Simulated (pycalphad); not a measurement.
Source of the numbers: pycalphad with the COST 507 light-alloy database (1999); pressure 1 atm. These are 1990s assessments: newer ones move some temperatures and phases. Diffusion is slow at the low end, where real alloys seldom reach equilibrium.

Molar enthalpy of Mg-13.22Zn-1.6Cu (at.%) in equilibrium (SER reference):

```tsv
T (°C)	H (kJ/mol)	phases
777	27.68	liquid
727	25.92	liquid
677	24.13	liquid
627	22.33	liquid
577	20.55	liquid
552	19.67	liquid
527	18.80	liquid
477	15.26	liquid + hcp
427	12.46	liquid + hcp
377	8.23	hcp + liquid + LAVES_C36
352	6.01	hcp + MGZN + LAVES_C36
327	5.26	hcp + MGZN + LAVES_C36
277	3.79	hcp + MGZN + LAVES_C36
227	2.36	hcp + MGZN
177	0.97	hcp + MGZN
127	-0.39	hcp + MGZN
77	-1.71	hcp + MGZN
```

Cooling from 527 °C to 352 °C, across the freezing range, releases 12.8 kJ/mol, or 421 J/g. The slope is 35 J/(mol K) in the liquid and 30 J/(mol K) just below the solidus, where it includes any heat of precipitation. Liquidus 521 °C, solidus 369 °C. Changes were sought between steps of 25 K, so a narrower field can be missed.

Database names, with the compositions (at.%) that they take in these runs: LAVES_C36: Zn 50-54 Mg 33 Cu 12-17; MGZN: Mg 48 Zn 46 Cu 6.
